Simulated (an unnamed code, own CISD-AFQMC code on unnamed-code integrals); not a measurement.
C2H2N, SMILES `C#C[NH+]` (lower triplet) (charge 1, multiplicity 3). This triplet lies 0.84 eV below the relaxed singlet at the level B3LYP/cc-pVTZ // PBE0-D3(BJ)/def2-TZVP (unnamed code).

Cartesian coordinates (Å):
SMILES: C([NH+])#C
```xyz
5

C      1.2216     0.0762    -0.0456
C     -0.0659    -0.0036    -0.2158
N     -1.2214    -0.0744    -0.3686
H      2.2867     0.1391     0.0952
H     -2.2210    -0.1372    -0.5009
```
Charge +1, spin multiplicity 3.

Frozen-core correlation energies in cc-pVDZ at a geometry from PBE0-D3(BJ)/def2-TZVP, on an HF energy of -130.97566 Ha (<S^2> = 2.23). Wave-function levels are from the unnamed code, the walk from an own CISD-AFQMC code on the unnamed code integrals (time step 0.005/Ha, trial state from CCSD amplitudes, largest double 0.06).

```
level     correlation energy (mHa)
--------  ------------------------
MP2                         -330.6
CCSD                        -370.2
CCSD(T)                     -384.0
CCSDT(Q)                    -387.0
```

**Question.** What correlation energy does phaseless AFQMC give, and where does it lie among these levels?

**Answer.** -386.2 ± 0.4 mHa (one standard error). AFQMC minus each level: MP2 -55.5 mHa, CCSD -15.9 mHa, CCSD(T) -2.2 mHa, CCSDT(Q) +0.8 mHa. The trial state is poor here (a large double or spin contamination), so the constraint can bias the walk beyond its error bar.
